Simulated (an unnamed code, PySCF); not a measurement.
Constitutional and geometric isomers with formula CH7B2N. Isolated molecules, 0 K electronic values unless said otherwise. One relaxed conformer stands for each flexible species; it need not be the lowest. Strings in code marks are SMILES.

Quantity: electronic energy of isomers of CH7B2N relative to `BNBC` (B–N–B–C torsion 180°), in eV.

Level 1: frozen-core MP2/cc-pVTZ // B3LYP-D3(BJ)/def2-TZVP (unnamed code)
Level 2: PBE/6-31G* // B3LYP-D3(BJ)/def2-TZVP (PySCF)
Level 3: frozen-core MP2/6-31G* // B3LYP-D3(BJ)/def2-TZVP (PySCF)
Level 4: HF/3-21G // B3LYP-D3(BJ)/def2-TZVP (PySCF)

```csv
species,level 1,level 2,level 3,level 4
`CBBN` (C–B–B–N torsion 93°),1.45,1.39,1.57,1.57
`BN(B)C`,0.87,0.74,0.73,0.97
`BC(B)N`,3.40,3.24,3.49,4.01
`BCBN`,0.98,1.03,1.08,1.19
`BCNB`,1.97,1.82,1.93,2.18
`BBNC`,2.24,2.02,2.21,2.34
`BB(C)N`,1.50,1.50,1.63,1.57
`BBCN`,3.84,3.60,3.90,4.18
```
